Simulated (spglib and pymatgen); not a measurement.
Space group Fm-3m (No. 225); a = b = c = 5.4009 Å, α = β = γ = 90.00°

```
atom  site  symmetry       x       y       z
----  ----  --------  ------  ------  ------
Yb      4a      m-3m  0.0000  0.0000  0.0000
H       8c      -43m  0.2500  0.2500  0.2500
```

**Question.** Decompose the zone-centre vibrations into irreducible representations and say which are IR or Raman active.

**Answer.** Point group m-3m, 3 atoms in the primitive cell, 9 modes. Γ = T2g + 2T1u. Acoustic: T1u. IR active: T1u. Raman active: T2g. Silent: none. (Labels as in phonopy's character tables, standard setting.)

Structure: Materials Project mp-634751, relaxed with DFT. Worked out with spglib and pymatgen to 0.01 Å.
